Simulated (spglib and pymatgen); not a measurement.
```
CELL_PARAMETERS angstrom
      4.37380     2.52522     4.20619
     -4.37380     2.52522     4.20619
      0.00000    -5.05043     4.20619
ATOMIC_POSITIONS crystal
  Sm 0.65160 0.65160 0.65160
  Sm 0.34840 0.34840 0.34840
  Ga 0.89760 0.89760 0.89760
  Ga 0.10240 0.10240 0.10240
  Fe 0.00000 0.50000 0.00000
  Fe 0.00000 0.00000 0.50000
  Fe 0.50000 0.00000 0.00000
  Fe 0.28511 0.00000 0.71489
  Fe 0.71489 0.00000 0.28511
  Fe 0.71489 0.28511 0.00000
  Fe 0.28510 0.71489 0.00000
  Fe 0.00000 0.71489 0.28511
  Fe 0.00000 0.28510 0.71489
  Fe 0.34386 0.85368 0.34386
  Fe 0.65614 0.14632 0.65614
  Fe 0.34386 0.34386 0.85368
  Fe 0.65614 0.65614 0.14632
  Fe 0.85368 0.34386 0.34386
  Fe 0.14632 0.65614 0.65614
  C  0.50000 0.00000 0.50000
  C  0.50000 0.50000 0.00000
  C  0.00000 0.50000 0.50000
```

**Question.** Compute the reciprocal basis b1, b2, b3 (a_i·b_j = 2π δ_ij).

**Answer.** rows in 1/Å:
```
 0.7183   0.4147   0.4979
-0.7183   0.4147   0.4979
 0.0000  -0.8294   0.4979
```

Zone volume 0.8899 Å⁻³.

**Question.** Reduce the Γ-centred 5×5×5 Monkhorst–Pack mesh by symmetry and time reversal: how many points are left?

**Answer.** 19 of 125.

Coordinates from mp-1191783 of the Materials Project (computed, not measured). By spglib and pymatgen, symprec 0.01 Å.
